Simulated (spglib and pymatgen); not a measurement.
**YScFe4: one structure**

This cell was written in a non-standard basis with a shifted origin.

```
YScFe4
1.0
    4.90159    -0.74497    -1.19920
    8.06513    -7.68968    -5.65105
    6.13599    -2.96780    -5.62119
Fe Sc Y
4 1 1
Cartesian
  6.01458  -3.04562  -2.83239
 10.66125  -8.00601  -7.86769
  7.59707  -6.52057  -5.05374
 13.11715  -8.37927  -8.46854
  8.07434  -3.57122  -4.93516
 10.09063  -5.49364  -6.34793
```

Find the space group, the conventional cell and the occupied Wyckoff positions.

Cubic, point group -43m, Pearson symbol cF24; the primitive cell holds 6 atoms. Sites, in one of the equivalent choices of origin:

Space group F-43m (No. 216); a = 7.2137 Å, b = 7.2137 Å, c = 7.2137 Å, α = 90.00°, β = 90.00°, γ = 90.00°

```json
[
 {"atom": "Y", "site": "4c", "symmetry": "-43m", "x": "0.2500", "y": "0.2500", "z": "0.2500"},
 {"atom": "Sc", "site": "4b", "symmetry": "-43m", "x": "0.5000", "y": "0.5000", "z": "0.5000"},
 {"atom": "Fe", "site": "16e", "symmetry": ".3m", "x": "0.8747", "y": "0.8747", "z": "0.8747"}
]
```

Structure: Materials Project mp-1215942, relaxed with DFT. Analysis: spglib and pymatgen, 0.01 Å.
